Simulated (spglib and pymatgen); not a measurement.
# Ce2C(NO)2 structure problem

A powder of Ce2C(NO)2 is trigonal.

Simulated powder pattern, Cu Kα1, λ = 1.54056 Å (kinematic, ideal powder, no thermal factors, no anomalous dispersion; the 18 strongest lines at most, above 1 %, up to 2θ = 90°):

```json
[
 {"2θ (°)": "10.57", "I/Imax (%)": "46"},
 {"2θ (°)": "21.24", "I/Imax (%)": "17"},
 {"2θ (°)": "26.25", "I/Imax (%)": "16"},
 {"2θ (°)": "28.37", "I/Imax (%)": "100"},
 {"2θ (°)": "32.09", "I/Imax (%)": "18"},
 {"2θ (°)": "34.00", "I/Imax (%)": "41"},
 {"2θ (°)": "41.92", "I/Imax (%)": "21"},
 {"2θ (°)": "46.32", "I/Imax (%)": "30"},
 {"2θ (°)": "47.65", "I/Imax (%)": "7.1"},
 {"2θ (°)": "51.30", "I/Imax (%)": "24"},
 {"2θ (°)": "51.48", "I/Imax (%)": "10.0"},
 {"2θ (°)": "55.21", "I/Imax (%)": "15"},
 {"2θ (°)": "57.46", "I/Imax (%)": "20"},
 {"2θ (°)": "58.69", "I/Imax (%)": "8.9"},
 {"2θ (°)": "71.58", "I/Imax (%)": "8.6"},
 {"2θ (°)": "74.85", "I/Imax (%)": "12"},
 {"2θ (°)": "77.86", "I/Imax (%)": "8.1"},
 {"2θ (°)": "89.62", "I/Imax (%)": "10"}
]
```

Question: Index the lines and give the lattice centring and cell parameters.

Answer: Centring P, a = 3.9174 Å, b = 3.9174 Å, c = 8.3612 Å, α = 90.00°, β = 90.00°, γ = 120.00°. Lines: 10.57° (0001), 21.24° (0002), 26.25° (1 0 -1 0), 28.37° (0 1 -1 1)+(1 0 -1 1), 32.09° (0003), 34.00° (1 0 -1 2)+(0 1 -1 2), 41.92° (0 1 -1 3)+(1 0 -1 3), 46.32° (1 1 -2 0), 47.65° (1 1 -2 1), 51.30° (0 1 -1 4)+(1 0 -1 4), 51.48° (1 1 -2 2), 55.21° (2 0 -2 1)+(0 2 -2 1), 57.46° (1 1 -2 3), 58.69° (0 2 -2 2)+(2 0 -2 2), 71.58° (2 0 -2 4)+(0 2 -2 4), 74.85° (1 2 -3 1)+(2 1 -3 1), 77.86° (2 1 -3 2)+(1 2 -3 2), 89.62° (1 2 -3 4)+(2 1 -3 4). The structure behind the pattern has space group P-3m1 (No. 164); the lines alone need not fix it.

The structure is the DFT-relaxed one (GGA, GGA+U or r2SCAN) of Materials Project entry mp-1025352. Analysis: spglib and pymatgen, 0.01 Å.
